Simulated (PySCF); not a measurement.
Gas-phase reaction: 4 CH3NH2 ⇌ 4 N + C4H10 (n-butane) + 5 H2

Computed with PySCF and rigid-rotor harmonic-oscillator thermochemistry at 1 bar. † marks an energy on the PBE0/def2-TZVP geometry and frequencies. MP2 freezes the core. Open shells (unrestricted): N (multiplicity 4); the rest are closed-shell singlets. MP2 isn't extrapolated to the basis-set limit.

PBE0/def2-SVP† gives ΔH°(298 K) = 1926 kJ.

Q: What do ωB97X-V/def2-TZVP†, MP2/def2-SVP†, BLYP/def2-TZVP† give?

A: ωB97X-V/def2-TZVP†: 1890 kJ; MP2/def2-SVP†: 1688 kJ; BLYP/def2-TZVP†: 1900 kJ. For scale, ΔH°(298 K) is 1926 kJ at this level, 1876 kJ at ωB97M-V/def2-TZVP†, and runs from 784 to 3376 kJ over the 18 levels computed.
